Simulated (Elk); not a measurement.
# EuNbTe3: spin-spiral energies

Spirals of any wavevector fit in the chemical cell when spin–orbit coupling is left out. What does E(q) of EuNbTe3 say of its order and magnons?

Main program and level: Elk 11.2.3 (patched build); LDA (Perdew-Wang) with U = 6.70 eV, J = 0.70 eV on Eu f; all-electron APW+lo, Dirac cores, scalar-relativistic bands.

### Step 1. Starting point

Symmetry: Pm-3m, No. 221, cubic system. The conventional cell has a = 4.454 Å, b = 4.454 Å, c = 4.454 Å, α = 90.00°, β = 90.00°, γ = 90.00°. Nearest to Eu lie 12 Te at 3.15 Å. Nearest to Nb lie 6 Te at 2.23 Å. Nearest to Te lie 2 Nb at 2.23 Å and 4 Eu at 3.15 Å and 8 Te at 3.15 Å. invented: EuNbO3 (Pm-3m) with Te for O. Farther neighbours and most contacts between anions are not listed.

The cell is a made-up one and need not be a known phase.

The Nb–Te (2.23 Å) distance is far shorter than such contacts usually are: the cell is unrelaxed and compressed, and its state need not be the compound's.

### Step 2. The state at q = 0

The energies of all spirals count from this run, made with the same spinor basis and mesh so that errors cancel. A Hubbard U of customary size acts on the open shell; it was not fitted to this crystal.

The moments start as ferro +, on a cone 30° from z.

Moments are seeded by fields in the spheres (the last three columns under atoms), set against the wanted direction and reduced each loop.

elk.in

```
tasks
  0

xctype
  3

rgkmax
  7.0

nempty
  14

swidth
  0.003

reducebf
  0.6

epsengy
  1e-06

maxscl
  100

lmaxi
  2

spinsprl
  .true.

spinpol
  .true.

vqlss
  0.000000 0.000000 0.000000

sppath
  './'

avec
  8.41595765698 0.00000000000 0.00000000000
  0.00000000000 8.41595765698 0.00000000000
  0.00000000000 0.00000000000 8.41595765698

atoms
  3
  'Eu.in'
  1
  0.5000000000 0.5000000000 0.5000000000   -0.250000 0.000000 -0.433013
  'Nb.in'
  1
  0.0000000000 0.0000000000 0.0000000000   0.000000 0.000000 0.000000
  'Te.in'
  3
  0.5000000000 0.0000000000 0.0000000000   0.000000 0.000000 0.000000
  0.0000000000 0.5000000000 0.0000000000   0.000000 0.000000 0.000000
  0.0000000000 0.0000000000 0.5000000000   0.000000 0.000000 0.000000

ngridk
  4 4 4

dft+u
  1 1
  1 3 0.246220 0.025725
```

On the command line:

```console
OMP_NUM_THREADS=8 elk
```

Numbers of over 12 decimals in the logs are rounded to 6 here.

What it wrote:

```text
Warning(linengy): could not find 1 linearisation energies in s.c. loop 1
Warning(linengy): could not find 1 linearisation energies in s.c. loop 2
Warning(linengy): could not find 1 linearisation energies in s.c. loop 3
Warning(linengy): could not find 1 linearisation energies in s.c. loop 4
Warning(linengy): could not find 1 linearisation energies in s.c. loop 5
Warning(linengy): could not find 1 linearisation energies in s.c. loop 6
Warning(linengy): could not find 1 linearisation energies in s.c. loop 7
Warning(linengy): could not find 1 linearisation energies in s.c. loop 8
Warning(linengy): could not find 1 linearisation energies in s.c. loop 9
Warning(linengy): could not find 1 linearisation energies in s.c. loop 10
Warning(linengy): could not find 1 linearisation energies in s.c. loop 11
Warning(linengy): could not find 1 linearisation energies in s.c. loop 12
Warning(linengy): could not find 1 linearisation energies in s.c. loop 13
Warning(linengy): could not find 1 linearisation energies in s.c. loop 14
Warning(linengy): could not find 1 linearisation energies in s.c. loop 15
Warning(linengy): could not find 1 linearisation energies in s.c. loop 16
Warning(linengy): could not find 1 linearisation energies in s.c. loop 17
Warning(linengy): could not find 1 linearisation energies in s.c. loop 18
Warning(linengy): could not find 1 linearisation energies in s.c. loop 19
Warning(linengy): could not find 1 linearisation energies in s.c. loop 20
Warning(linengy): could not find 1 linearisation energies in s.c. loop 21
Warning(linengy): could not find 1 linearisation energies in s.c. loop 22
Warning(linengy): could not find 1 linearisation energies in s.c. loop 23
Warning(linengy): could not find 1 linearisation energies in s.c. loop 24
Warning(linengy): could not find 1 linearisation energies in s.c. loop 25
Warning(linengy): could not find 1 linearisation energies in s.c. loop 26
Warning(linengy): could not find 1 linearisation energies in s.c. loop 27
Warning(linengy): could not find 1 linearisation energies in s.c. loop 28
Warning(linengy): could not find 1 linearisation energies in s.c. loop 29
Warning(linengy): could not find 1 linearisation energies in s.c. loop 30
Warning(linengy): could not find 1 linearisation energies in s.c. loop 31
Warning(linengy): could not find 1 linearisation energies in s.c. loop 32
Warning(linengy): could not find 1 linearisation energies in s.c. loop 33
Warning(gndstate): core states of species 3 leak from the muffin-tin :   0.7651173139E-02
Warning(gndstate): forces or DFT+U at lmaxo under 8 : 6
  [figures from our tests cut]: type lmaxo 8 and lmaxapw 10

--- INFO.OUT ---
┌─────────────────────────┐
│ Elk code version 11.2.3 │
└─────────────────────────┘

All units are atomic (Hartree, Bohr, etc.)

┌─────────────────────────────────────────────────┐
│ Ground-state run starting from atomic densities │
└─────────────────────────────────────────────────┘

Lattice vectors :
   8.415957657       0.000000000       0.000000000
   0.000000000       8.415957657       0.000000000
   0.000000000       0.000000000       8.415957657

Reciprocal lattice vectors :
  0.7465799572       0.000000000       0.000000000
   0.000000000      0.7465799572       0.000000000
   0.000000000       0.000000000      0.7465799572

Unit cell volume      :    596.0883380
Brillouin zone volume :   0.4161299553

Muffin-tin inner radius fraction :   0.1000000000E-01

Nuclei treated as point charges

Species : 1 (Eu)
 parameters loaded from : Eu.in
 name : europium
 nuclear charge    :   -63.00000000
 electronic charge :    63.00000000
 atomic mass :    277013.4259
 muffin-tin radius :    2.800000000
 number of radial points in muffin-tin :    697
 inner part over the whole radius :   0.9899008687E-02
 number on inner part of muffin-tin    :    499
 approximate nuclear radius :   0.9548609764E-04
 number of mesh points to nuclear radius :    256
 atomic positions (lattice), magnetic fields (Cartesian) :
  1 :   0.00000000  0.00000000  0.00000000   -0.25000000  0.00000000 -0.43301300

Species : 2 (Nb)
 parameters loaded from : Nb.in
 name : niobium
 nuclear charge    :   -41.00000000
 electronic charge :    41.00000000
 atomic mass :    169357.9704
 muffin-tin radius :    2.078989414
 number of radial points in muffin-tin :    597
 inner part over the whole radius :   0.9920638989E-02
 number on inner part of muffin-tin    :    422
 approximate nuclear radius :   0.8268951942E-04
 number of mesh points to nuclear radius :    213
 atomic positions (lattice), magnetic fields (Cartesian) :
  1 :   0.50000000  0.50000000  0.50000000    0.00000000  0.00000000  0.00000000

Species : 3 (Te)
 parameters loaded from : Te.in
 name : tellurium
 nuclear charge    :   -52.00000000
 electronic charge :    52.00000000
 atomic mass :    232600.5708
 muffin-tin radius :    2.078989414
 number of radial points in muffin-tin :    597
 inner part over the whole radius :   0.9838309451E-02
 number on inner part of muffin-tin    :    423
 approximate nuclear radius :   0.8944870508E-04
 number of mesh points to nuclear radius :    218
 atomic positions (lattice), magnetic fields (Cartesian) :
  1 :   0.00000000  0.50000000  0.50000000    0.00000000  0.00000000  0.00000000
  2 :   0.50000000  0.00000000  0.50000000    0.00000000  0.00000000  0.00000000
  3 :   0.50000000  0.50000000  0.00000000    0.00000000  0.00000000  0.00000000

Total number of atoms per unit cell :    5
Total muffin-tin volume :    242.5108764
 ratio of muffin-tin to unit cell volume :   0.4068371431

Spin treatment :
 spin-polarised
 global magnetic field (Cartesian) :    0.000000000       0.000000000       0.000000000
 non-collinear magnetisation
 spin-spiral state assumed
  q-vector (lattice)   :    0.000000000       0.000000000       0.000000000
  q-vector (Cartesian) :    0.000000000       0.000000000       0.000000000
  q-vector length      :    0.000000000

Number of Bravais lattice symmetries :   48
Number of crystal symmetries         :   48
Crystal has inversion symmetry
Real symmetric eigensolver will be used

k-point grid :      4     4     4
k-point offset :    0.000000000       0.000000000       0.000000000
k-point set is reduced with full crystal symmetry group
Total number of k-points :       10

Muffin-tin radius times maximum |G+k| :    7.000000000
 using average radius
Maximum |G+k| for APW functions       :    3.148626603
Maximum (1/2)|G+k|²                   :    4.956924744
Maximum |G| for potential and density :    12.00000000
Constant for pseudocharge density :    8
 order of it for each species :   15  15  15
 order of it for pair densities of each species (exact exchange by exxq0 0: 15) :   15   8   8
[...]
DFT+U                       :     0.80626913008248E-01
 electron entropic           :    -0.75972991828598E-02
 total energy                :     -35033.690001896
 (external B-field energy excluded from total)

Density of states at Fermi energy :    273.7763135
 (states/Hartree/unit cell)

Estimated indirect band gap :   0.1265770414E-02
 from k-point 8 to k-point 5
Estimated direct band gap   :   0.2600084501E-02
 at k-point 4

Charges :
 core                        :    182.0000000
 valence                     :    78.00000000
 interstitial                :    15.97452047
 muffin-tins (core leakage)
  species : 1 (Eu)
   atom 1                    :    56.97746949     (  0.1506767408E-04)
  species : 2 (Nb)
   atom 1                    :    40.42615274     (  0.5019067693E-04)
  species : 3 (Te)
   atom 1                    :    48.87395243     (  0.7934646744E-02)
   atom 2                    :    48.87395243     (  0.7934646744E-02)
   atom 3                    :    48.87395243     (  0.7934646744E-02)
 total in muffin-tins        :    244.0254795
 total calculated charge     :    259.9755986
 total charge                :    260.0000000
 error                       :   0.2440144009E-01

Moments :
 interstitial                :   0.8125080489E-01 -0.4804192602E-07  0.1407299267
 muffin-tins
  species : 1 (Eu)
   atom 1                    :   0.9846964727     -0.5533940389E-07   1.705544140
  species : 2 (Nb)
   atom 1                    :  -0.4483172741E-02  0.1573027165E-07 -0.7764942566E-02
  species : 3 (Te)
   atom 1                    :  -0.7798235543E-02  0.3597482007E-08 -0.1350703059E-01
   atom 2                    :  -0.7798235543E-02  0.3597482007E-08 -0.1350703059E-01
   atom 3                    :  -0.7798235543E-02  0.3597482007E-08 -0.1350703059E-01
 total in muffin-tins        :   0.9568185933     -0.2881668622E-07   1.657258106
 total moment                :    1.038069398     -0.7685861224E-07   1.797988033

RMS change in Kohn-Sham potential (target) :    1.102656158     (  0.1000000000E-05)
Absolute change in total energy (target)   :    3.521337486     (  0.1000000000E-05)

[... loops 3 to 31 left out ...]

┌──────────────────┐
│ Loop number : 32 │
└──────────────────┘

Energies :
 Fermi                       :     0.569318
 sum of occupied eigenvalues :     -21232.513896983
 electron kinetic            :      37284.207447484
 core electron kinetic       :      36500.619128346
 Coulomb                     :     -71455.560866855
 Coulomb potential           :     -57370.472077087
 nuclear-nuclear             :     -3880.5879440705
 electron-nuclear            :     -77868.829975693
 Hartree                     :      10293.857052909
 Madelung                    :     -42770.324828311
 xc potential                :     -1145.6618680276
 xc effective B-field        :    -0.587399
 external B-field            :      0.000000
 exchange                    :     -839.10694122763
 correlation                 :     -25.119787928553
 DFT+U                       :     0.746146
 electron entropic           :    -0.22897460768521E-02
 total energy                :     -35034.836292747
 (external B-field energy excluded from total)

Density of states at Fermi energy :    75.48511748
 (states/Hartree/unit cell)

Estimated indirect band gap :   0.3652946399E-02
 from k-point 6 to k-point 7
Estimated direct band gap   :   0.4420452204E-02
 at k-point 7

Charges :
 core                        :    182.0000000
 valence                     :    78.00000000
 interstitial                :    14.00069515
 muffin-tins (core leakage)
  species : 1 (Eu)
   atom 1                    :    61.52618727     (  0.1556974343E-04)
  species : 2 (Nb)
   atom 1                    :    38.72267654     (  0.4905299030E-04)
  species : 3 (Te)
   atom 1                    :    48.58348034     (  0.7651173134E-02)
   atom 2                    :    48.58348034     (  0.7651173134E-02)
   atom 3                    :    48.58348034     (  0.7651173134E-02)
 total in muffin-tins        :    245.9993048
 total calculated charge     :    259.9763829
 total charge                :    260.0000000
 error                       :   0.2361709087E-01

Moments :
 interstitial                :  -0.7959551765E-01  0.3080353445E-04 -0.1380010375
 muffin-tins
  species : 1 (Eu)
   atom 1                    :   -3.479318729      0.1259998747E-02  -6.032376829
  species : 2 (Nb)
   atom 1                    :  -0.1764196184E-01  0.8803408938E-05 -0.3058822912E-01
  species : 3 (Te)
   atom 1                    :   0.2977356396E-02 -0.7940448371E-06  0.5162945133E-02
   atom 2                    :   0.2977356396E-02 -0.7940448371E-06  0.5162945133E-02
   atom 3                    :   0.2977356396E-02 -0.7940448371E-06  0.5162945133E-02
 total in muffin-tins        :   -3.488028621      0.1266420021E-02  -6.047476223
 total moment                :   -3.567624139      0.1297223556E-02  -6.185477260

RMS change in Kohn-Sham potential (target) :   0.4072388386E-07 (  0.1000000000E-05)
Absolute change in total energy (target)   :   0.4113098839E-07 (  0.1000000000E-05)

Convergence targets achieved

┌──────────────────┐
│ Loop number : 33 │
└──────────────────┘

Energies :
 Fermi                       :     0.569318
 sum of occupied eigenvalues :     -21232.513897309
 electron kinetic            :      37284.207447416
 core electron kinetic       :      36500.619128309
 Coulomb                     :     -71455.560866915
 Coulomb potential           :     -57370.472076976
 nuclear-nuclear             :     -3880.5879440705
 electron-nuclear            :     -77868.829975956
 Hartree                     :      10293.857053111
 Madelung                    :     -42770.324828427
 xc potential                :     -1145.6618684361
 xc effective B-field        :    -0.587399
 external B-field            :      0.000000
 exchange                    :     -839.10694123315
 correlation                 :     -25.119787928949
 DFT+U                       :     0.746146
 electron entropic           :    -0.22897459475705E-02
 total energy                :     -35034.836292884
 (external B-field energy excluded from total)

Density of states at Fermi energy :    75.48511468
 (states/Hartree/unit cell)

Estimated indirect band gap :   0.3652945003E-02
 from k-point 6 to k-point 7
Estimated direct band gap   :   0.4420464600E-02
 at k-point 7

Charges :
 core                        :    182.0000000
 valence                     :    78.00000000
 interstitial                :    14.00069514
 muffin-tins (core leakage)
  species : 1 (Eu)
   atom 1                    :    61.52618725     (  0.1556974279E-04)
  species : 2 (Nb)
   atom 1                    :    38.72267658     (  0.4905298997E-04)
  species : 3 (Te)
   atom 1                    :    48.58348034     (  0.7651173139E-02)
   atom 2                    :    48.58348034     (  0.7651173139E-02)
   atom 3                    :    48.58348034     (  0.7651173139E-02)
 total in muffin-tins        :    245.9993049
 total calculated charge     :    259.9763829
 total charge                :    260.0000000
 error                       :   0.2361709090E-01

Moments :
 interstitial                :  -0.7959549796E-01  0.3079990047E-04 -0.1380012286
 muffin-tins
  species : 1 (Eu)
   atom 1                    :   -3.479317474      0.1259876513E-02  -6.032377543
  species : 2 (Nb)
   atom 1                    :  -0.1764201881E-01  0.8803038515E-05 -0.3058846210E-01
  species : 3 (Te)
   atom 1                    :   0.2977349409E-02 -0.7938052354E-06  0.5162941391E-02
   atom 2                    :   0.2977349409E-02 -0.7938052354E-06  0.5162941391E-02
   atom 3                    :   0.2977349409E-02 -0.7938052354E-06  0.5162941391E-02
 total in muffin-tins        :   -3.488027445      0.1266298135E-02  -6.047477180
 total moment                :   -3.567622943      0.1297098036E-02  -6.185478409

┌──────────────────────────────┐
│ Self-consistent loop stopped │
└──────────────────────────────┘

Warning : core states of species 3 leak from the muffin-tin :   0.7651173139E-02

Warning : forces or DFT+U at lmaxo under 8 : 6

Wrote STATE.OUT
```

The job ended after 9.5 min (8 threads of Intel Xeon Platinum 8175M at 2.50GHz (Skylake/Cascade Lake), shared host; peak memory 0.77 GiB; 49 min of CPU time).

Spin moment in the muffin-tin sphere by atom:

```csv
atom,x (μB),y (μB),z (μB),size
Eu1,-3.48,0.00,-6.03,6.96
Nb2,-0.02,0.00,-0.03,0.04
Te3,0.00,0.00,0.01,0.01
Te4,0.00,0.00,0.01,0.01
Te5,0.00,0.00,0.01,0.01
```

Numbers from this step:

| Quantity | Value |
| --- | --- |
| density of states at the Fermi level | 2.774 states/eV/cell |
| moment between the spheres | -0.07959, 0, -0.1380 μB |
| magnetization | -3.568, 0.001297, -6.185 μB |
| final state | ferromagnetic |

After 33 cycles the largest moment stands at 6.96 μB.

[end of part 1 of 2]

[Logs and program files are shortened in this print: banners, set-up blocks, solver, clock and traceback lines can be left out without a mark of their own.]

[Logs are printed without paths, hosts, clocks, repeated set-up lines and the standing remarks that a program may print on its own settings, such as how far it seeks lower states.]

[Hosts, paths, dates, database ids (printed as entryN), source tags and the programs' standing remarks are cut or masked in the printed files.]

[Where a cell is said to come from a database of computed structures, the database is the Materials Project.]
